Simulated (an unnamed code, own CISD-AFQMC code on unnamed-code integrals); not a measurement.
CH2Si, SMILES `[C]=[SiH2]` (singlet; the order of the spin states depends on the level) (charge 0, multiplicity 1). This singlet lies 0.26 eV above the relaxed triplet at the level frozen-core full CI/6-31g // B3LYP-D3(BJ)/def2-TZVP (unnamed code); other levels give the other order.

Z-matrix (Å, degrees):
```
Si
C 1 1.7746
H 1 1.4774 2 121.19
H 1 1.4775 3 118.03 2 -180.00
```
Charge 0, multiplicity 1.

Frozen-core energies in cc-pVTZ from the unnamed code at a geometry from B3LYP-D3(BJ)/def2-TZVP; the HF reference has <S^2> = 0.00 (restricted, and unstable towards unrestricted orbitals) and the T1 diagnostic is 0.024.

| level | energy (Ha) | difference from CCSDT(Q) (mHa) |
|---|---|---|
| HF | -327.76864 | 295.75 |
| MP2 | -328.00852 | 55.87 |
| CCSD | -328.04726 | 17.12 |
| CCSD(T) | -328.06157 | 2.82 |
| CCSDT | -328.06313 | 1.26 |
| phaseless AFQMC, CISD trial (own CISD-AFQMC code on the unnamed code integrals; ±0.40 mHa) | -328.06318 | 1.21 |
| CCSDT(Q) | -328.06439 | 0.00 |
